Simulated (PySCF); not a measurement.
Gas-phase reaction: 2 HBNH ⇌ 2 BH + 2 N + H2

Method: PySCF energies (xtb for GFN2) plus ideal-gas RRHO corrections (1 bar). † marks an energy on the PBE0/def2-TZVP geometry and frequencies; other levels use their own. MP2 freezes the core. Open shells (unrestricted): N (multiplicity 4); the rest are closed-shell singlets. GFN2 has no spin-polarisation term. B3LYP is the form with VWN-RPA correlation. HBNH: computed as isolated molecules; such fragments, hydroxides, amides, oligomers or adducts are transient or little studied in the gas. MP2 isn't extrapolated to the basis-set limit.

| level | ΔH°(298 K), kJ |
|---|---|
| B3LYP/def2-TZVP† | 1774 |
| GFN2-xTB | 2625 |
| M06-2X/def2-TZVP† | ___ |
| MP2/def2-SVP† | ___ |
| MP2/def2-TZVPP† | ___ |
| PBE0/def2-SVP† | 1818 |

### Question
What belongs in the gaps?

### Answer

- M06-2X/def2-TZVP†, ΔH°(298 K), kJ: 1757
- MP2/def2-SVP†, ΔH°(298 K), kJ: 1741
- MP2/def2-TZVPP†, ΔH°(298 K), kJ: 1775
